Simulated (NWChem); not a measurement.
CH6FNSi; SMILES CN[SiH2]F

```xyz
10

Si    -0.4977    -0.6663    -0.1583
F      0.7466    -1.6684     0.1266
N     -0.3034     0.9275     0.4317
C      0.5075     1.9711    -0.1892
H     -0.6355    -0.5832    -1.6317
H     -1.6738    -1.2483     0.5310
H     -0.5166     1.1057     1.4066
H      0.0176     2.9493    -0.1075
H      1.5134     2.0529     0.2468
H      0.6225     1.7485    -1.2551
```
Atoms are numbered in this order, from 1.

Program: NWChem. Medium grid unless said otherwise, to which SCAN and Minnesota functionals are sensitive. Coordinates come from a B3LYP/6-31G* (spherical d) optimisation. Hybrids' shares of exact exchange are those that their runs print; pure functionals count as 0. The functionals differ in more than this share.

```csv
row,share of exact exchange,orbital gap (eV)
PBE/def2-TZVP,0.00,5.80
"LDA (Slater exchange, VWN5)/def2-TZVP",0.00,5.73
B3LYP/def2-TZVP,0.20,7.50
PBE0/def2-TZVP,0.25,withheld
M06-2X/def2-TZVP,0.54,10.06
```

### Question
Fit a straight line of the last column on the one before it, predict the withheld value, and compare with the run.

### Answer

1. Means of the 4 shown rows: x = 0.185, y = 7.273. Slope Σ(x − x̄)(y − ȳ)/Σ(x − x̄)² = 1.551/0.1947 = 7.965; intercept 5.799.
2. The shown rows scatter about the line by 0.067 (root mean square); the largest residual is +0.11, at B3LYP/def2-TZVP.
3. At x = 0.25 (PBE0/def2-TZVP; inside the shown range) the line gives 7.79.
4. The run gives 8.03, +0.24 from the line, 3.6 times the scatter.
